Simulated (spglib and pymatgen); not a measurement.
## RbI(OF)$_{2}$: one structure

```cif
data_F8I4O8Rb4
_chemical_formula_sum 'Rb4 I4 O8 F8'
_space_group_name_H-M_alt 'Pca21'
_space_group_IT_number 29
_space_group_name_Hall 'P 2c -2ac'
_cell_length_a 8.75678
_cell_length_b 6.28207
_cell_length_c 8.85409
_cell_angle_alpha 90.000
_cell_angle_beta 90.000
_cell_angle_gamma 90.000
loop_
_space_group_symop_operation_xyz
  'x, y, z'
  '-x, -y, z+1/2'
  '-x+1/2, y, z+1/2'
  'x+1/2, -y, z'
loop_
_atom_site_label
_atom_site_type_symbol
_atom_site_symmetry_multiplicity
_atom_site_Wyckoff_symbol
_atom_site_fract_x
_atom_site_fract_y
_atom_site_fract_z
_atom_site_occupancy
Rb1 Rb 4 a 0.21173 0.52834 0.18863 1
I1 I 4 a 0.50803 0.05478 0.46765 1
O1 O 4 a 0.70295 0.14321 0.44264 1
O2 O 4 a 0.02911 0.13469 0.15974 1
F1 F 4 a 0.42773 0.24309 0.03410 1
F2 F 4 a 0.43021 0.34645 0.39077 1
```

Question: Compute the powder pattern for Mo Kα radiation (λ = 0.71073 Å).

Answer: Simulated powder pattern, Mo Kα, λ = 0.71073 Å (kinematic, ideal powder, no thermal factors, no anomalous dispersion; the 30 strongest lines at most, above 1 %, up to 2θ = 45°):

| 2θ (°) | d (Å) | I/Imax (%) | hkl |
|---|---|---|---|
| 6.49 | 6.282 | 9.9 | (010) |
| 9.21 | 4.427 | 15 | (002) |
| 9.22 | 4.422 | 19 | (111) |
| 9.31 | 4.378 | 12 | (200) |
| 11.27 | 3.619 | 100 | (012) |
| 11.36 | 3.592 | 92 | (210) |
| 12.26 | 3.329 | 8.4 | (211) |
| 12.99 | 3.141 | 19 | (020) |
| 13.11 | 3.113 | 64 | (202) |
| 14.56 | 2.804 | 18 | (121) |
| 14.64 | 2.789 | 7.1 | (212) |
| 16.62 | 2.459 | 6.6 | (122) |
| 18.48 | 2.214 | 17 | (004) |
| 18.50 | 2.211 | 38 | (222) |
| 18.68 | 2.189 | 12 | (400) |
| 20.33 | 2.013 | 7.1 | (411) |
| 20.63 | 1.985 | 18 | (131) |
| 21.64 | 1.893 | 10 | (032) |
| 21.69 | 1.889 | 9.3 | (230) |
| 21.74 | 1.884 | 30 | (214) |
| 21.87 | 1.873 | 24 | (412) |
| 22.65 | 1.809 | 12 | (024) |
| 22.82 | 1.796 | 8.6 | (420) |
| 24.48 | 1.676 | 8.8 | (133) |
| 24.56 | 1.671 | 9.5 | (331) |
| 26.39 | 1.557 | 8.1 | (404) |
| 26.99 | 1.523 | 9.1 | (141) |
| 28.64 | 1.437 | 6.8 | (234) |
| 28.64 | 1.437 | 7.5 | (016) |
| 32.30 | 1.278 | 7.2 | (226) |

Coordinates from mp-1190192 of the Materials Project (computed, not measured). Analysis: spglib and pymatgen, 0.01 Å.
